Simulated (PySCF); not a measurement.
Caution: the restricted solution is unstable towards spin-unrestricted or complex orbitals, so a lower solution exists and this singlet may not be the ground state.  The multiplicity is imposed and other spin states were not computed.

B3LYP has the VWN-RPA correlation part, as in Gaussian. 

Cartesian coordinates (Å):
```xyz
3

Os     0.1556     0.2667     0.1308
O      1.5051     2.6339     1.2793
C      0.9683     1.6922     0.8224
```
Charge 0, multiplicity 1.

Problem. What HOMO–LUMO gap, charge on the central atom (Mulliken) and mean C–O bond length of the carbonyls does PySCF with B3LYP-D3(BJ)/def2-TZVP // PBE-D3(BJ)/def2-SVP give?

Solution. 
```
Property                                 Value
-------------------------------------  -------
HOMO–LUMO gap                          0.75 eV
charge on the central atom (Mulliken)   0.16 e
mean C–O bond length of the carbonyls  1.176 Å
```
